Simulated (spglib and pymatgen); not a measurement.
Consider the following.

```xyz
10
Lattice="2.4330 1.4047 5.4440 -2.4330 1.4047 5.4440 0.0000 -2.8094 5.4440" Properties=species:S:1:pos:R:3 pbc="T T T"
Ca     2.4330     1.4047     5.4440
Zn     0.0000     0.0000     8.1661
C      0.0000     0.0000    12.3709
C      0.0000     0.0000     3.9612
O      1.6801    -0.3486     6.9009
O     -1.6801     0.3486     9.4312
O     -1.1419    -1.2807     6.9009
O      1.1419     1.2807     9.4312
O     -0.5381     1.6293     6.9009
O      0.5381    -1.6293     9.4312
```

Problem. Find the space group, the conventional cell and the occupied Wyckoff positions.

Solution. Trigonal, point group -3, Pearson symbol hR10; the primitive cell holds 10 atoms. Sites, in one of the equivalent choices of origin:

Space group R-3, hexagonal axes (No. 148); a = b = 4.866 Å, c = 16.332 Å, α = β = 90.00°, γ = 120.00°

```
atom  site  symmetry       x       y       z
----  ----  --------  ------  ------  ------
Ca      3a       -3.  0.0000  0.0000  0.0000
Zn      3b       -3.  0.0000  0.0000  0.5000
C       6c        3.  0.0000  0.0000  0.2425
O      18f         1  0.0294  0.2800  0.2441
```

The structure is the DFT-relaxed one (GGA, GGA+U or r2SCAN) of Materials Project entry mp-1078391. Worked out with spglib and pymatgen to 0.01 Å.
